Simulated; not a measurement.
# Rh(111) / 3 layers Os(0001) / Rh(111): resistance against film thickness, part 3 of 3

How does the resistance across the layers grow with the film in Rh(111) / 3 layers Os(0001) / Rh(111)?

unnamed code; plane-wave DFT, PBEsol, PAW files; ballistic transport by layer matching (Landauer), zero bias.

So far. Step 5 (With 8 layers, film layers 8): The conductance of the junction is 9.4e14 S/m², 2.1 % over the 9.2e14 S/m² of the last finished run, within the error estimates, leads' steps apart, of 4.8 and 4.7 %.

## (6) With 10 layers, film layers 10 (continued)

Per spin. Table of transmission, zone mean by energy, zero at the Fermi level:

```csv
energy (eV),"transmission, zone mean"
-0.270,0.751
-0.234,0.724
-0.198,0.678
-0.162,0.653
-0.126,0.662
-0.090,0.631
-0.054,0.622
-0.018,0.610
0.018,0.612
0.054,0.611
0.090,0.621
0.126,0.646
0.162,0.672
0.198,0.657
0.234,0.642
0.270,0.635
```

The conductance of the junction is 7.6e14 S/m², 19 % under the 9.4e14 S/m² of the last finished run. The estimate from the leads' steps, 23 %, is larger still.

## (7) The ladder

Times are for 4 threads of Arm Neoverse V2, shared host. The series side by side:

```csv
no.,film layers,"area resistance that the stack adds (contact term taken off, spin by spin) (fΩ m²)",conductance of the junction (S/m²),time,memory (GiB)
1,3,0.4431,1.12e15,1.9 min,0.83
2,5,0.614,9.40e14,76 s,1.0
3,6,0.6394,9.18e14,2.7 min,1.7
4,8,0.6166,9.37e14,3.1 min,2.1
5,10,0.8674,7.59e14,3.6 min,2.5
```

## (8) With 5 layers

A repeat with a changed input, to see how far the result depends on it.

This step: plane-wave DFT, PBEsol, PAW files; ballistic transport by layer matching (Landauer), zero bias; changed: output.transmission.kmesh = [8, 8].

System of this step: Rh(111) / 5 layers Os(0001) / Rh(111). The cell holds 13 atoms: 8 Rh and 5 Os. Its edges and angles: a = 2.689 Å, b = 2.689 Å, c = 28.729 Å, α = 90.0°, β = 90.0°, γ = 120.0°. It derives from Rh and Os. Regions: lead, 8 atoms (8 Rh); films, 5 atoms (5 Os). The structure is stacked along c, and the current runs across the ab planes.

input.yaml

```yaml
crystal:
  lattice:
    - [2.6891977995, 0.0, 0.0]
    - [-1.3445988998, 2.3289136102, 0.0]
    - [0.0, 0.0, 28.728662774]
  atoms:
    - { symbol: Rh, position: [0.0, 0.0, 0.0382148105] }
    - { symbol: Rh, position: [0.3333333333, 0.6666666667, 0.1146444316] }
    - { symbol: Rh, position: [0.6666666667, 0.3333333333, 0.1910740526] }
    - { symbol: Rh, position: [0.0, 0.0, 0.2675036736] }
    - { symbol: Os, position: [0.3333333333, 0.6666666667, 0.3445747873] }
    - { symbol: Os, position: [0.6666666667, 0.3333333333, 0.4222873937] }
    - { symbol: Os, position: [0.3333333333, 0.6666666667, 0.5] }
    - { symbol: Os, position: [0.6666666667, 0.3333333333, 0.5777126063] }
    - { symbol: Os, position: [0.3333333333, 0.6666666667, 0.6554252127] }
    - { symbol: Rh, position: [0.6666666667, 0.3333333333, 0.7324963264] }
    - { symbol: Rh, position: [0.0, 0.0, 0.8089259474] }
    - { symbol: Rh, position: [0.3333333333, 0.6666666667, 0.8853555684] }
    - { symbol: Rh, position: [0.6666666667, 0.3333333333, 0.9617851895] }
kpoints:
  mp_grid: { grid: [16, 16, 1] }
hamiltonian:
  xc: pbesol
scf:
  occupations: { method: fermi_dirac, width: 0.1 }
output:
  transmission: { leads: [[0, 1]], kmesh: [8, 8], e_range: [-0.27, 0.27], de: 0.036 }
  write_potential: true
  write_density: true
  volumetric_format: npy
```

Run with:

```sh
> dft run input.yaml --threads 4 --pin off --max-ram 8192MiB --backend cpu --events-out ev --progress --plain --runs-dir out
```

Numbers of over 12 decimals in the logs are rounded to 6 here.

The log of the run:

```text
[...]
Crystal: 13 atoms, lattice volume = 179.925 Å³
Basis set: ecut = 420 eV, 3583 PW (Γ)
Bands: 130, of which v1, the nominal top of the filled ones, is band 108 counted from 1 (107 counted from 0)
Symmetry: 6 space group operations
[...]
k-points: 30 of 256 (time reversal used)
[...]
SCF iter   1: F=—  HF=-106965.144606 eV  |F-HF|=—  |Δ(HF+E_count)|=         —  Δρ=1.19e-2  dr2=1.09e0  ethr=1.77e-3  ⟨swp⟩=5.0  Hψ=12100  notcnv=0  defer=49
[...]
SCF iter   9: F=-106965.106703 eV  HF=-106965.106703 eV  |F-HF|=1.49e-8  |Δ(HF+E_count)|=   5.47e-9  Δρ=1.34e-6  dr2=1.55e-8  ethr=4.63e-11  ⟨swp⟩=5.5  Hψ=7998  notcnv=0
SCF 1 converged in 9 iterations: F = -106965.106703 eV  dr2 = 1.55e-8
[...]
transmission: 50 of 500 steps passed
transmission: 100 of 500 steps passed
[...]
transmission: 500 of 500 steps passed
SCF converged after 9 iterations
Free energy (F): -106965.106703 eV
[...]
Internal energy: -106964.643244 eV  (E = F + TS)
E sigma→0 (E₀):  -106964.874974 eV
Entropy (-TS):   -0.463459 eV (-35.651 meV/atom)
Fermi energy:    23.652754 eV
[...]
--- Band table (eV; the first three rows and the last of 30) ---
  k-point 0: bands = [... 104 lower, 22.6050, 22.6050, 22.6280, 22.6280, 22.6696, 22.6696, 22.8395, 22.8395, ... 18 higher]
  k-point 1: bands = [... 104 lower, 22.4348, 22.4359, 22.5784, 22.6361, 22.6667, 22.7419, 22.7572, 22.8693, ... 18 higher]
  k-point 2: bands = [... 104 lower, 22.0598, 22.0797, 22.2682, 22.3322, 22.4431, 22.5473, 22.6435, 22.7122, ... 18 higher]
  k-point 29: bands = [... 104 lower, 23.7062, 23.8501, 23.8888, 23.9598, 24.0079, 24.0398, 24.1983, 24.6467, ... 18 higher]
--- Transmission ---
  basis      : 55 plane waves across, 50 finite elements along
  points     : 10, standing for a mesh of 8 x 8
[...]
filled         : 6.9 meV under the level at which it is neutral
    channels       : 2.062500e0 a spin
[...]
junction   : crystal 0 to crystal 0, 0.70 to 27.23 Å
    transmission   : 8.492101e-1 a spin
[...]
resistance     : 5.7401e-4 Ω µm² beyond half of each lead's own
```

Elapsed: 23 s, on 4 threads of Arm Neoverse V2, shared host; peak memory 1 GiB.

Residual by cycle:

cycle, log10 residual and a bar from the least value:
```
        1        0.0 ##############################
        2       -0.4 ############################
        3       -1.3 #########################
        4       -2.8 ###################
        5       -4.1 ##############
        6       -5.6 ########
        7       -6.1 ######
        8       -6.9 ###
        9       -7.8
```

The run finished with changed settings (output.transmission.kmesh = [8, 8]); it serves as a test.

The two runs compared:

```csv
quantity,this run,sound run,difference
ballistic conductance of the lead (S/m²),2.583e15,2.221e15,3.6e14
lead conductance per cell (G₀),2.0877,1.7955,0.292
conductance of the junction (S/m²),1.040e15,9.397e14,1.0e14
junction conductance per cell (G₀),0.84097,0.75957,0.0814
"area resistance that the stack adds (contact term taken off, spin by spin) (fΩ m²)",0.57401,0.614,-0.0400
```

One result that differs is the ballistic conductance of the lead, 2.6e15 S/m² against 2.2e15 S/m².

## (9) What came out

```
area resistance, 3 layers  : 0.443 fΩ m²
area resistance, 5 layers  : 0.614 fΩ m²
area resistance, 6 layers  : 0.639 fΩ m²
area resistance, 8 layers  : 0.617 fΩ m²
area resistance, 10 layers : 0.867 fΩ m²
```

**Reading.** The stack adds 0.44 fΩ m² with 3 layers and 0.87 fΩ m² with 10. From 5 to 10 layers it grows by 41 %; nothing scatters inside a perfect film, so this is no ohmic growth, and the error estimates, with the leads' steps, cover all of it. With an hcp and an fcc partner, odd and even counts of layers end in unlike stacking at the second interface, which mixes with the effect of thickness. Atoms sit on ideal sites and aren't relaxed. Spin-orbit coupling is left out, which matters for Os. The program's estimate of the error from the leads' steps alone runs to 23 %, although the steps are small; only longer leads would test it. Os(0001) is compressed by 1.6 % in plane to fit Rh(111), at its own atomic volume.

[Logs are printed without paths, hosts, clocks, repeated set-up lines and the standing remarks that a program may print on its own settings, such as how far it seeks lower states.]

[Hosts, paths, dates, database ids (printed as entryN), source tags and the programs' standing remarks are cut or masked in the printed files.]
